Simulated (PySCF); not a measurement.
Gas-phase reaction: GeHCl + 2 GeH4 + 2 Cl ⇌ 3 GeH3Cl

Computed with PySCF (xtb for GFN2) and rigid-rotor harmonic-oscillator thermochemistry at 1 bar. † marks an energy on the PBE0/def2-TZVP geometry and frequencies; other levels use their own. MP2 and CCSD(T) freeze the core. 6-31G* has spherical d functions here. Open shells (unrestricted): Cl (multiplicity 2); the rest are closed-shell singlets. GFN2 has no spin-polarisation term. Spin-orbit splitting is ignored; it lowers the true energy and changes the entropy of Cl. B3LYP is the form with VWN-RPA correlation. Ge: all electrons, no relativistic terms. GeHCl: computed as isolated molecules; such fragments, hydroxides, amides, oligomers or adducts are transient or little studied in the gas. MP2 isn't extrapolated to the basis-set limit. CCSD(T) isn't extrapolated to the basis-set limit.

```json
[
 {"level": "B3LYP/6-31G*", "ΔH°(298 K), kJ": "?"},
 {"level": "CCSD(T)/def2-TZVPP†", "ΔH°(298 K), kJ": "-644"},
 {"level": "GFN2-xTB", "ΔH°(298 K), kJ": "-607"},
 {"level": "MP2/def2-SVP†", "ΔH°(298 K), kJ": "-634"},
 {"level": "MP2/def2-TZVPP†", "ΔH°(298 K), kJ": "-692"},
 {"level": "PBE/def2-SVP", "ΔH°(298 K), kJ": "-645"},
 {"level": "PBE/def2-TZVP†", "ΔH°(298 K), kJ": "?"},
 {"level": "ωB97M-V/def2-TZVP†", "ΔH°(298 K), kJ": "?"},
 {"level": "ωB97X-V/def2-TZVP†", "ΔH°(298 K), kJ": "?"}
]
```

Question: Some entries are withheld; supply them.

Answer: 
- B3LYP/6-31G*, ΔH°(298 K), kJ: -587
- PBE/def2-TZVP†, ΔH°(298 K), kJ: -650
- ωB97M-V/def2-TZVP†, ΔH°(298 K), kJ: -657
- ωB97X-V/def2-TZVP†, ΔH°(298 K), kJ: -667
